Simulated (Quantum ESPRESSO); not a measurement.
Field gradients of Cs2RbScF6 from a PBE PAW density (pw.x of a modified build of Quantum ESPRESSO, JTH datasets) with the all-electron reconstruction of Petrilli and co-workers, 22.5 Ha, k-mesh 4×4×4 through Γ:

```xyz
10
Lattice="0.0000 4.7119 4.8547 4.7119 0.0000 4.8547 4.7119 4.7119 0.0000" Properties=species:S:1:pos:R:3 pbc="T T T"
Cs     7.0679     7.0679     7.2821
Cs     2.3560     2.3560     2.4274
Rb     4.7119     4.7119     4.8547
Sc     0.0000     0.0000     0.0000
F      2.0310     4.7119     4.8547
F      7.3929     4.7119     4.8547
F      4.7119     2.0310     4.8547
F      4.7119     7.3929     4.8547
F      4.7119     4.7119     2.0545
F      4.7119     4.7119     7.6549
```
The cell was made here from a computed Materials Project entry: strained by +2 % along the cube axis and by -1 % across it, atoms relaxed (PBE without dispersion, pw.x of Quantum ESPRESSO, symmetry kept). The parent is Cs2RbScF6 in Fm-3m; whether this form has been observed was not checked. Stability against distortions was not tested. The run has no spin polarisation.

Vzz is the sum of three terms, each taken along its main axis: the smooth valence density, the ions (nucleus and frozen core) with the augmentation charges of all other spheres, and the all-electron minus smooth density in the atom's own sphere. The split hangs on the datasets.  Cores are frozen. Against all-electron runs on small test molecules, this scheme's |Vzz| missed by −11 % on Sc, −6 to +4 % (−29 % in KF) on F. Rb had no test against all-electron runs.

```json
[
 {"site": "Rb (atom 3)", "smooth valence density": "0.035", "ions and other spheres": "-0.026", "own sphere": "___", "Vzz (a.u.)": "___"},
 {"site": "Sc (atom 4)", "smooth valence density": "0.016", "ions and other spheres": "-0.017", "own sphere": "___", "Vzz (a.u.)": "___"},
 {"site": "F1 (atoms 5, 6, 7, 8)", "smooth valence density": "-0.338", "ions and other spheres": "0.380", "own sphere": "___", "Vzz (a.u.)": "___"},
 {"site": "F2 (atoms 9, 10)", "smooth valence density": "-0.302", "ions and other spheres": "0.349", "own sphere": "___", "Vzz (a.u.)": "___"}
]
```

### Question
What belongs in the gaps?

### Answer

- Rb (atom 3), own sphere: 0.267
- Rb (atom 3), Vzz (a.u.): 0.276
- Sc (atom 4), own sphere: 0.090
- Sc (atom 4), Vzz (a.u.): 0.090
- F1 (atoms 5, 6, 7, 8), own sphere: 0.130
- F1 (atoms 5, 6, 7, 8), Vzz (a.u.): 0.173
- F2 (atoms 9, 10), own sphere: 0.170
- F2 (atoms 9, 10), Vzz (a.u.): 0.217
